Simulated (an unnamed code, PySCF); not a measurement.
Isomers of C3H4O2. Isolated molecules, 0 K electronic values unless said otherwise. One relaxed conformer stands for each flexible species; it need not be the lowest. Strings in code marks are SMILES. Quantity: electronic energy of isomers of C3H4O2 relative to `C=CC(=O)O` (C–C–C–O torsion 180°, O–C–O–H torsion 0°). Level 1: PBE-D3(BJ)/def2-TZVP // B3LYP-D3(BJ)/def2-TZVP (PySCF). Level 2: frozen-core CCSD(T)/cc-pVTZ // B3LYP-D3(BJ)/def2-TZVP (unnamed code).

```tsv
case	level 1 (kcal/mol)	level 2 (kcal/mol)
`O=C/C=C\O` (O–C–C–C torsion 0°, C–C–O–H torsion 0°)	5.5	10.7
`O=CCC=O` (O–C–C–C torsion -70°, C–C–C–O torsion -126°)	15.8	16.9
`C1=COCO1`	33.1	34.5
`O/C=C1/CO1` (H–O–C–C torsion 0°)	52.1	57.8
`O/C=C1\CO1` (H–O–C–C torsion 180°)	55.0	withheld
`OC#CCO` (C–C–O–H torsion 48°)	58.5	58.2
```

Problem. Fit level 2 = a + b·x to the 5 complete rows by least squares, with x = level 1 in kcal/mol. Give a, b and the rms residual, and predict the withheld value.

Solution. Means of the 5 rows: x̄ = 33, ȳ = 35.62 kcal/mol. Σ(x − x̄)² = 2067.2 and Σ(x − x̄)(y − ȳ) = 2006.6, so b = 0.971 and a = ȳ − b·x̄ = 3.58 kcal/mol. The rms residual is 2.31 kcal/mol. At x = 55 the line gives 57.0 kcal/mol. The run for `O/C=C1\CO1` (H–O–C–C torsion 180°) gave 60.6 kcal/mol, so the line is off by 3.6 kcal/mol, within twice the rms residual.

Codes: unnamed code, PySCF.
